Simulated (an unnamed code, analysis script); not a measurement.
# Energy of spin spirals in FeSb

Spirals are solved in the crystal's own cell at each q. What do they say of the order in FeSb?

Method: PBE, PAW set soft_2, in the unnamed code.

The database entry behind the starting cell differs from later determinations by our own check (0.1 to 0.3 % short, probably kX units), so it need not match the best structure at ambient conditions.

**1. The starting structure**

The structure is hexagonal, space group P6_3/mmc (No. 194). The conventional cell has a = 4.060 Å, b = 4.060 Å, c = 5.130 Å, α = 90.00°, β = 90.00°, γ = 120.00°. Fe has 2 Fe at 2.56 Å and 6 Sb at 2.67 Å nearest. Sb has 6 Fe at 2.67 Å nearest. Farther neighbours are not listed.

The cell of this run holds 4 atoms, 2 of them with a starting moment; values «a cell» refer to the cell of the run in question.

**2. Collinear start 1: ferro ++**

The order that a run ends on hangs on its start, so several orders are typed and the lowest is carried on. The program's own search can turn an unstable start over.

File input.yaml:

```yaml
crystal:
  lattice:
    - [4.06, 0.0, 0.0]
    - [-2.03, 3.5160631394, 0.0]
    - [0.0, 0.0, 5.13]
  atoms:
    - { symbol: Fe, position: [0.0, 0.0, 0.0], spin: 2.8 }
    - { symbol: Fe, position: [0.0, 0.0, 0.5], spin: 2.8 }
    - { symbol: Sb, position: [0.3333333333, 0.6666666667, 0.25] }
    - { symbol: Sb, position: [0.6666666667, 0.3333333333, 0.75] }
magnetization:
  spin_polarized: true
kpoints:
  mp_grid: { grid: [8, 8, 6] }
hamiltonian:
  xc: pbe
scf:
  occupations: { method: fermi_dirac, width: 0.05 }
  max_iter: 120
  convergence: { dr2_threshold: 1.0e-08 }
output:
  write_density: true
  write_potential: true
  elf: true
  volumetric_format: npy
```

The run is started by

```sh
$ dft run input.yaml --threads 1 --pin off --max-ram 2048MiB --backend cpu --events-out ev --progress --plain --runs-dir out
```

Numbers of over 12 decimals in the logs are rounded to 6 here.

The log of the run:

```text
Engine: dft, x86_64-unknown-linux-gnu
Pseudopotentials: kind: paw
Pseudopotential: Fe, paw, valence charge 16, recommended cutoff 420 eV (normal), Fe.paw
Pseudopotential: Sb, paw, valence charge 15, recommended cutoff 420 eV (normal), Sb.paw
Functional definition: PBE
  parameter kappa = 0.804
  parameter beta = 0.066725
  exchange = pbe_x(kappa = kappa, mu = beta*pi^2/3)
  correlation = pbe_c(beta = beta)
Crystal: 4 atoms, lattice volume = 73.232 Å³
Basis set: ecut = 420 eV, 1421 PW (Γ)
Bands: 41, of which v1, the nominal top of the filled ones, is band 31 counted from 1 (30 counted from 0)
Symmetry: 24 space group operations
Space group: P63/mmc (ITA 194), of the structure as read, at distance tolerance 4.2e-5 Å
Magnetic group: BNS 194.263 (UNI 1493), of the structure as read, at distance tolerance 4.2e-5 Å
k-points: 40 of 384
Non-local potential: Fe, projectors of the file, l = 0: 3, l = 1: 2, l = 2: 3, l = 3: 1
Non-local potential: Sb, projectors of the file, l = 0: 2, l = 1: 2, l = 2: 2, l = 3: 2
PAW form: soft (Blöchl's): semilocal exchange-correlation on the pseudo side does not see the compensation charge
PAW one-centre angular grid: Fe, 590 points (default); XC on 64 Gauss nodes
PAW one-centre angular grid: Sb, 590 points (default); XC on 64 Gauss nodes
Initial density: superposition of atomic densities (chi_scale 0.1, normalization cell)
Starting moments: Σ|m| = 5.6 μB on 2 of 4 sites
Initial wavefunctions: pseudopotential atomic-orbital guess
Functional: x = pbe(κ = 0.804, μ = 0.219515), c = pbe(β = 0.066725)
iter 1 solved again at ethr=1.99e-3 eV; its pass at ethr=3.10e-3 eV (dr2=1.23e0 eV) is discarded
SCF iter   1: F=—  HF=-21927.889031 eV  |F-HF|=—  |Δ(HF+E_count)|=         —  Δρ=4.26e-2 (↑4.26e-2 ↓3.96e-2)  dr2=1.25e0  dr2_m=9.21e-1  M=3.780 μB ∫|m|=4.374 μB  β_m=0.30  ethr=1.99e-3  ⟨swp⟩=1.1  Hψ=17018  notcnv=0
Mixer restart at iter 1: flushing history
preconditioner: auto → Kerker (q_TF=auto, 2.654 Å⁻¹)  [metal: Δε(μ)=0.004 eV  Ē_g=18.392 eV  σ=0.050 eV  W_gap=0.02  n_scr=22 (ndim 8)  ℏωp=29.4 eV  f_vac=0.000  D(μ)=5.06/eV (n_scr^D=52)]
spin=Collinear: Kerker preconditioning applied to the charge; magnetization (m = ρ↑ − ρ↓) channel mixes plain (no charge-response kernel on spin).
SCF iter   2: F=—  HF=-21928.533809 eV  |F-HF|=—  |Δ(HF+E_count)|=   6.45e-1  Δρ=3.78e-2 (↑2.91e-2 ↓3.78e-2)  dr2=1.24e0  dr2_m=6.15e-1  M=3.617 μB ∫|m|=4.241 μB  β_m=0.65  ethr=1.99e-3  ⟨swp⟩=2.0  Hψ=3894  notcnv=0
SCF iter   3: F=—  HF=-21929.994898 eV  |F-HF|=—  |Δ(HF+E_count)|=    1.46e0  Δρ=2.57e-2 (↑2.57e-2 ↓1.63e-2)  dr2=3.73e-1  dr2_m=2.23e-1  M=3.101 μB ∫|m|=3.738 μB  β_m=0.82  ethr=1.99e-3  ⟨swp⟩=3.0  Hψ=5778  notcnv=0  defer=66
SCF iter   4: F=—  HF=-21929.620825 eV  |F-HF|=—  |Δ(HF+E_count)|=   3.74e-1  Δρ=3.94e-3 (↑3.94e-3 ↓3.29e-3)  dr2=2.11e-2  dr2_m=3.32e-3  M=2.782 μB ∫|m|=3.397 μB  β_m=0.79  ethr=6.01e-4  ⟨swp⟩=3.0  Hψ=6438  notcnv=0  defer=229
SCF iter   5: F=—  HF=-21929.728415 eV  |F-HF|=—  |Δ(HF+E_count)|=         —  Δρ=8.88e-3 (↑5.62e-3 ↓8.88e-3)  dr2=1.27e-1  dr2_m=2.47e-3  M=2.857 μB ∫|m|=3.451 μB  β_m=0.79  ethr=3.40e-5  ⟨swp⟩=2.0  Hψ=6387  notcnv=0  defer=228
Mixer restart at iter 5: flushing history
SCF iter   6: F=—  HF=-21929.807836 eV  |F-HF|=—  |Δ(HF+E_count)|=   7.94e-2  Δρ=9.74e-3 (↑9.74e-3 ↓2.97e-3)  dr2=2.57e-2  dr2_m=2.07e-2  M=2.988 μB ∫|m|=3.589 μB  β_m=0.68  ethr=3.40e-5  ⟨swp⟩=3.0  Hψ=6861  notcnv=0  defer=228
SCF iter   7: F=—  HF=-21929.783277 eV  |F-HF|=—  |Δ(HF+E_count)|=   2.46e-2  Δρ=4.83e-3 (↑9.37e-4 ↓4.83e-3)  dr2=2.55e-2  dr2_m=3.29e-3  M=2.973 μB ∫|m|=3.574 μB  β_m=0.54  ethr=3.40e-5  ⟨swp⟩=2.0  Hψ=6971  notcnv=0  defer=225
SCF iter   8: F=—  HF=-21929.785212 eV  |F-HF|=—  |Δ(HF+E_count)|=   1.94e-3  Δρ=2.87e-3 (↑2.87e-3 ↓7.45e-4)  dr2=4.79e-3  dr2_m=9.72e-4  M=3.016 μB ∫|m|=3.627 μB  β_m=0.74  ethr=3.40e-5  ⟨swp⟩=2.0  Hψ=4939  notcnv=0  defer=225
SCF iter   9: F=—  HF=-21929.784009 eV  |F-HF|=—  |Δ(HF+E_count)|=   1.20e-3  Δρ=1.62e-3 (↑1.62e-3 ↓3.93e-4)  dr2=9.94e-4  dr2_m=4.68e-4  M=3.017 μB ∫|m|=3.629 μB  β_m=0.72  ethr=7.72e-6  ⟨swp⟩=1.9  Hψ=3813  notcnv=0  defer=225
SCF iter  10: F=—  HF=-21929.783537 eV  |F-HF|=—  |Δ(HF+E_count)|=   4.72e-4  Δρ=5.32e-4 (↑5.32e-4 ↓1.29e-4)  dr2=1.80e-4  dr2_m=3.28e-5  M=3.020 μB ∫|m|=3.634 μB  β_m=0.69  ethr=1.60e-6  ⟨swp⟩=2.0  Hψ=4836  notcnv=0  defer=225
SCF iter  11: F=—  HF=-21929.783487 eV  |F-HF|=—  |Δ(HF+E_count)|=   5.07e-5  Δρ=9.99e-5 (↑9.99e-5 ↓3.61e-5)  dr2=1.04e-5  dr2_m=7.94e-7  M=3.021 μB ∫|m|=3.635 μB  β_m=0.85  ethr=2.90e-7  ⟨swp⟩=2.1  Hψ=4205  notcnv=0  defer=225
SCF iter  12: F=—  HF=-21929.783486 eV  |F-HF|=—  |Δ(HF+E_count)|=   6.44e-7  Δρ=1.47e-5 (↑1.47e-5 ↓9.47e-6)  dr2=3.66e-7  dr2_m=8.04e-9  M=3.021 μB ∫|m|=3.635 μB  β_m=0.92  ethr=1.67e-8  ⟨swp⟩=2.0  Hψ=4045  notcnv=0  defer=225
SCF iter  13: F=—  HF=-21929.783486 eV  |F-HF|=—  |Δ(HF+E_count)|=   3.41e-8  Δρ=5.40e-6 (↑1.29e-6 ↓5.40e-6)  dr2=2.32e-8  dr2_m=4.83e-9  M=3.021 μB ∫|m|=3.635 μB  β_m=0.96  ethr=5.91e-10  ⟨swp⟩=2.1  Hψ=5215  notcnv=0  defer=225
SCF iter  14: F=—  HF=-21929.783486 eV  |F-HF|=—  |Δ(HF+E_count)|=   9.51e-9  Δρ=2.14e-6 (↑4.12e-7 ↓2.14e-6)  dr2=3.11e-9  dr2_m=9.05e-10  M=3.021 μB ∫|m|=3.635 μB  β_m=0.98  ethr=3.75e-11  ⟨swp⟩=2.0  Hψ=3902  notcnv=0  defer=225
SCF iter  15: F=-21929.783486 eV  HF=-21929.783486 eV  |F-HF|=5.46e-11  |Δ(HF+E_count)|=  7.20e-10  Δρ=2.84e-7 (↑9.65e-8 ↓2.84e-7)  dr2=9.12e-11  dr2_m=1.09e-11  M=3.021 μB ∫|m|=3.635 μB  ethr=5.01e-12  ⟨swp⟩=6.8  Hψ=11854  notcnv=0
SCF 1 converged in 15 iterations: F = -21929.783486 eV  dr2 = 9.12e-11
  greatest PAW one-centre occupation: 1.002 electrons in one spin orbital (limit 2), on the Fe atom at site 0 (counted from 0), in its partial waves of l = 1
SCF converged after 15 iterations
Magnetization: 3.0212 μB (32.5106 up, 29.4894 down)
Absolute magnetization: 3.6368 μB (∫|ρ↑−ρ↓|, with the PAW one-centre terms)
Spin contamination: 0.1181 ħ² per cell (⟨S²⟩ above its minimum at these occupations)
Per-site moments (μB) at R_I (Å): [(1.628300, 1.0580625), (1.628300, 1.0580625), (-0.066734, 1.102181), (-0.066734, 1.102181)]
Free energy (F): -21929.783486 eV
Harris-Foulkes:  -21929.783486 eV  (|F-HF|=5.46e-11)
Internal energy: -21929.742600 eV  (E = F + TS)
E sigma→0 (E₀):  -21929.763043 eV
Entropy (-TS):   -0.040886 eV (-10.221 meV/atom)
Fermi energy:    14.271144 eV
--- Per-component energies (eV) ---
  E_band       = -762.828869
  E_kinetic    = 1120.135111
  E_local      = -7976.635869  (includes V_loc(G=0)·N_el)
  E_nonlocal   = 1168.325365
  E_hartree    = 3510.521063
  E_xc         = -512.628577
  E_vxc        = -496.397330  (∫ρ·V_xc dr)
  E_paw        = -11890.481819  (= ΣΔE_a)
  E_vpaw       = -1599.301010  (= ΣTr[D̂ρ^β])
  E_aug_tail   = 0.001692  (compensation charges beyond the density's cutoff)
  E_ewald      = -7348.979566
  E_smearing   = -0.040886  (= −TS)
  E_closure    = -0.000000  (closes the sum)
  Σ components = -21929.783486   (vs F -21929.783486, Δ=0.00e0)
--- Band table (eV; the first three rows and the last of 80) ---
  k-point 0 ↑: bands = [... 27 lower, 12.6294, 13.2125, 13.2125, 14.9039, 14.9039, 15.0248, 17.0911, 17.0911, ... 6 higher]
  k-point 1 ↑: bands = [... 27 lower, 12.4168, 13.0057, 13.0057, 14.7786, 15.2771, 15.2771, 17.0674, 17.0674, ... 6 higher]
  k-point 2 ↑: bands = [... 27 lower, 12.0506, 12.6831, 12.6831, 14.3954, 15.9594, 15.9824, 15.9824, 16.9487, ... 6 higher]
  k-point 39 ↓: bands = [... 27 lower, 13.6468, 14.0862, 14.0862, 14.6362, 14.6362, 15.0101, 15.0101, 19.0059, ... 6 higher]
```

It took 13 s on 1 thread of Intel Xeon 6975P-C (Granite Rapids), shared host; peak memory 0.51 GiB.

In the SCF lines HF is the Harris–Foulkes energy and dr2 the Hartree energy of the density residual, in eV; the loop may stop once dr2 is under the threshold and the program's other checks hold. Hψ counts applications of the Hamiltonian.

It ends ferromagnetic, with 1.63 μB on the largest site.

**3. Collinear start 2: antiferro +-**

A self-consistent run from these starting moments shows which magnetic state they lead to.

input.yaml, the sections that differ from step 2:

```yaml
crystal:
  lattice:
    - [4.06, 0.0, 0.0]
    - [-2.03, 3.5160631394, 0.0]
    - [0.0, 0.0, 5.13]
  atoms:
    - { symbol: Fe, position: [0.0, 0.0, 0.0], spin: 2.8 }
    - { symbol: Fe, position: [0.0, 0.0, 0.5], spin: -2.8 }
    - { symbol: Sb, position: [0.3333333333, 0.6666666667, 0.25] }
    - { symbol: Sb, position: [0.6666666667, 0.3333333333, 0.75] }
# magnetization, kpoints, hamiltonian, scf: as in step 2
# output: removed
```

The log of the run:

```text
[...]
Crystal: 4 atoms, lattice volume = 73.232 Å³
Basis set: ecut = 420 eV, 1421 PW (Γ)
Bands: 41, of which v1, the nominal top of the filled ones, is band 31 counted from 1 (30 counted from 0)
Symmetry: 12 space group operations
[...]
k-points: 50 of 384
[...]
Starting moments: Σ|m| = 5.6 μB on 2 of 4 sites
[...]
Absolute magnetization: 3.6368 μB (∫|ρ↑−ρ↓|, with the PAW one-centre terms)
[...]
Per-site moments (μB) at R_I (Å): [(1.628309, 1.0580625), (1.628302, 1.0580625), (-0.066734, 1.102181), (-0.066734, 1.102181)]
Free energy (F): -21929.783486 eV
[...]
Internal energy: -21929.742600 eV  (E = F + TS)
E sigma→0 (E₀):  -21929.763043 eV
Entropy (-TS):   -0.040886 eV (-10.221 meV/atom)
Fermi energy:    14.271144 eV
[...]
[key lines of the parts left out:]
SCF converged after 27 iterations
Magnetization: 3.0213 μB (32.5106 up, 29.4894 down)
```

It took 25 s on 1 thread; peak memory 0.56 GiB.

It ends ferromagnetic, with 1.63 μB on the largest site.

**4. Which start is lowest**

| typed order | atoms | final state | energy (meV/atom) | largest moment (μB) |
| --- | --- | --- | --- | --- |
| ferro ++ | 4 | ferromagnetic | 0.00 | 1.63 |
| antiferro +- | 4 | ferromagnetic | 0.00 | 1.63 |

The session goes on from the lowest state with moments found, typed ferro ++.

Spin moment in the atom's sphere by atom:

| atom | spin moment in the atom's sphere (μB) |
| --- | --- |
| Fe1 | 1.63 |
| Fe2 | 1.63 |
| Sb3 | -0.07 |
| Sb4 | -0.07 |

Tables count atoms from 1; parts of the log count from 0.

**5. Mesh refined**

Levels at the Fermi energy are partly filled, so moments and energy differences can hang on the k-mesh, and the state is solved again on a denser one.

input.yaml, the sections that differ from step 3:

```yaml
crystal:
  lattice:
    - [4.06, 0.0, 0.0]
    - [-2.03, 3.5160631394, 0.0]
    - [0.0, 0.0, 5.13]
  atoms:
    - { symbol: Fe, position: [0.0, 0.0, 0.0], spin: 1.63 }
    - { symbol: Fe, position: [0.0, 0.0, 0.5], spin: 1.63 }
    - { symbol: Sb, position: [0.3333333333, 0.6666666667, 0.25] }
    - { symbol: Sb, position: [0.6666666667, 0.3333333333, 0.75] }
kpoints:
  mp_grid: { grid: [11, 11, 8] }
basis:
  ecutwfc: 420.0
checkpoint:
  read: start
  write: ck
  compress: false
  write_wavefunctions: false
  write_every: 100000
# magnetization, hamiltonian, scf: as in step 3
```

The run is started by

```sh
$ dft run input.yaml --threads 4 --pin off --max-ram 8192MiB --backend cpu --events-out ev --progress --plain --runs-dir out
```

The log of the run:

```text
[...]
Absolute magnetization: 3.5739 μB (∫|ρ↑−ρ↓|, with the PAW one-centre terms)
[...]
Per-site moments (μB) at R_I (Å): [(1.595332, 1.0580625), (1.595332, 1.0580625), (-0.068365, 1.102181), (-0.068365, 1.102181)]
Free energy (F): -21929.783445 eV
[...]
Internal energy: -21929.742905 eV  (E = F + TS)
E sigma→0 (E₀):  -21929.763175 eV
Entropy (-TS):   -0.040540 eV (-10.135 meV/atom)
Fermi energy:    14.269205 eV
[...]
[key lines of the parts left out:]
SCF converged after 8 iterations
Magnetization: 2.9429 μB (32.4715 up, 29.5285 down)
```

The job ended after 5.3 s (4 threads; peak memory 0.65 GiB; 16 s of CPU time).

Spin moment in the atom's sphere by atom:

| atom | spin moment in the atom's sphere (μB) |
| --- | --- |
| Fe1 | 1.60 |
| Fe2 | 1.60 |
| Sb3 | -0.07 |
| Sb4 | -0.07 |

The run ends ferromagnetic, with a net moment of 2.94 μB a cell.

Each spiral starts from these moments, tilted 90° from the rotation axis z (a flat spiral), with their directions locked in the turning frame; energies are taken at the locked directions, corrected for the field of the lock. Spin–orbit coupling is switched off, so the energy does not depend on how the axis lies in the crystal. The folder named start holds the saved collinear state, from which each run begins.

The runs on spinors take the mesh 12×12×8.

**6. q = (0, 0, 0)**

The reference is the same input at q = 0, so that basis and exchange-correlation form match those at other q. Every q is chosen so that q/2 is a mesh vector: every spiral then samples the k-points of q = 0, and much mesh noise cancels.

input.yaml, the sections that differ from step 5:

```yaml
crystal:
  lattice:
    - [4.06, 0.0, 0.0]
    - [-2.03, 3.5160631394, 0.0]
    - [0.0, 0.0, 5.13]
  atoms:
    - { symbol: Fe, position: [0.0, 0.0, 0.0], spin: 1.6, spin_axis: [1.0, 0.0, 0.0] }
    - { symbol: Fe, position: [0.0, 0.0, 0.5], spin: 1.6, spin_axis: [1.0, 0.0, 0.0] }
    - { symbol: Sb, position: [0.3333333333, 0.6666666667, 0.25] }
    - { symbol: Sb, position: [0.6666666667, 0.3333333333, 0.75] }
kpoints:
  mp_grid: { grid: [12, 12, 8] }
magnetization:
  noncollinear: true
  spin_spiral: { q: [0.0, 0.0, 0.0] }
  spin_locking: { lock_directions: true }
checkpoint:
  read: start
# hamiltonian, scf, basis: as in step 5
```

The run is started by

```sh
$ dft run input.yaml --threads 2 --pin off --max-ram 4096MiB --backend cpu --events-out ev --progress --plain --runs-dir out
```

The log of the run:

```text
Warning: magnetization.spin_spiral: disabling space-group detection — beside a Hubbard shell, its report or a lock it is not worked out which of the operations that keep the spiral keep those too, and one that does not would average them into another order's, and files of the run's orbitals state none, so no spatial operation reduces the k-mesh or symmetrises the density; of a planar spiral with no Hubbard correction or report and no files of its own orbitals, on a mesh that holds points beside their negatives, k and −k, whose spinors are each other's conjugates with the components exchanged, are solved as one point, and the moment along z is held at nought; [rest of the remark cut]
Warning: checkpoint.read: spin treatment differs: saved collinear, current noncollinear; the saved charge density seeds this run and the saved magnetisation is carried along the axis that this deck's starting moments share; the saved density holds an absolute magnetisation of 3.6e0 μB; saved orbitals and DFT+U occupations are not carried; the saved PAW projector densities are carried along that axis
Warning: checkpoint.read: magnetization.spin_spiral differs: saved none, current q = [0, 0, 0]; the saved state is no spin spiral's: the SCF starts from none of its orbitals and from its density, each atom's moment turned about z as a whole to its place on this deck's spiral. A spiral's own state at q: [0, 0, 0] serves better
[...]
Crystal: 4 atoms, lattice volume = 73.232 Å³
Basis set: ecut = 420 eV, 1421 PW (Γ)
Bands: 76, of which v1, the nominal top of the filled ones, is band 62 counted from 1 (61 counted from 0)
Symmetry: 1 space group operations
k-points: 580 of 1152
Spin spiral: q = (0, 0, 0) of the reciprocal vectors; moments are told in the frame that turns with it, a site's in that at the site
[...]
SCF iter   1: F=-21929.784271 eV  HF=-21929.784251 eV  |F-HF|=1.98e-5  |Δ(HF+E_count)|=         —  Δρ=1.29e-3  dr2=3.91e-5  dr2_m=2.81e-4  ethr=2.10e-7  |M|=2.92e0 ∫|m|=3.56e0 μB  |m|>n=0.0e0 m-floor=0.0e0 τ_xc=2.7e-8 mc-row=0.0e0  β_m=0.30  ⟨swp⟩=3.1  Hψ=266666  notcnv=0
[...]
spin=Noncollinear: Kerker preconditioning applied to the charge; magnetization (m_x, m_y, m_z) channels mix plain (no charge-response kernel on spin).
SCF iter   2: F=-21929.784312 eV  HF=-21929.784276 eV  |F-HF|=3.62e-5  |Δ(HF+E_count)|=   2.55e-5  Δρ=1.14e-3  dr2=5.82e-6  dr2_m=2.19e-4  ethr=6.30e-8  |M|=2.91e0 ∫|m|=3.55e0 μB  |m|>n=0.0e0 m-floor=0.0e0 τ_xc=2.7e-8 mc-row=0.0e0  β_m=0.63  ⟨swp⟩=2.0  Hψ=52826  notcnv=0
[...]
SCF iter  10: F=-21929.784392 eV  HF=-21929.784392 eV  |F-HF|=6.55e-9  |Δ(HF+E_count)|=   2.06e-9  Δρ=2.96e-6  dr2=7.33e-9  dr2_m=4.44e-10  ethr=1.61e-11  |M|=2.88e0 ∫|m|=3.51e0 μB  |m|>n=0.0e0 m-floor=0.0e0 τ_xc=1.6e-7 mc-row=0.0e0  ⟨swp⟩=1.7  Hψ=96728  notcnv=0
SCF 1 converged in 10 iterations: F = -21929.784392 eV  dr2 = 7.33e-9
[...]
SCF converged after 10 iterations
Stability not checked: this state was not tested for a lower state beside it, because a magnetisation constraint still acts at the end of the SCF (magnetization_constraint; see scf.lower_state_search)
Magnetization: |M| = 2.8814 μB,  M = (+2.8814, +0.0000, +0.0000) μB
Absolute magnetization: 3.5159 μB (∫|m|, with the PAW one-centre terms)
  site 0: m = (+1.5670, +0.0000, +0.0000) μB, |m| = 1.5670 μB  (R = 1.06 Å)
  site 1: m = (+1.5670, +0.0000, +0.0000) μB, |m| = 1.5670 μB  (R = 1.06 Å)
  site 2: m = (-0.0689, -0.0000, +0.0000) μB, |m| = 0.0689 μB  (R = 1.10 Å)
  site 3: m = (-0.0689, -0.0000, +0.0000) μB, |m| = 0.0689 μB  (R = 1.10 Å)
--- Magnetisation constraints (ε_frz = 1.0e-4 eV) ---
  site  kind           target                            achieved (μB)             |Δ|max (μB)  g (eV/μB)                  λ_eff  esc  ok   flags
  0     per_site_axis  ê (+1.000, +0.000, +0.000) ≥0.00  (+1.567, +0.000, +0.000)  4.17e-6      (+0.0e0, +8.3e-6, +0.0e0)  1.000  0    yes
  1     per_site_axis  ê (+1.000, +0.000, +0.000) ≥0.00  (+1.567, +0.000, +0.000)  4.53e-6      (+0.0e0, +9.1e-6, +0.0e0)  1.000  0    yes
Free energy (F): -21929.784392 eV
[...]
Internal energy: -21929.745362 eV  (E = F + TS)
E sigma→0 (E₀):  -21929.764877 eV
Entropy (-TS):   -0.039029 eV (-9.757 meV/atom)
Fermi energy:    14.269181 eV
[...]
```

Wall time 5.6 min (2 threads); peak memory 3.8 GiB; 11 min of CPU time.

The largest moment is 1.57 μB, against 1.60 μB in the collinear run.

[end of part 1 of 2]

[Logs and program files are shortened in this print: banners, set-up blocks, solver, clock and traceback lines can be left out without a mark of their own.]

[Logs are printed without paths, hosts, clocks, repeated set-up lines and the standing remarks that a program may print on its own settings, such as how far it seeks lower states.]

[Hosts, paths, dates, database ids (printed as entryN), source tags and the programs' standing remarks are cut or masked in the printed files.]
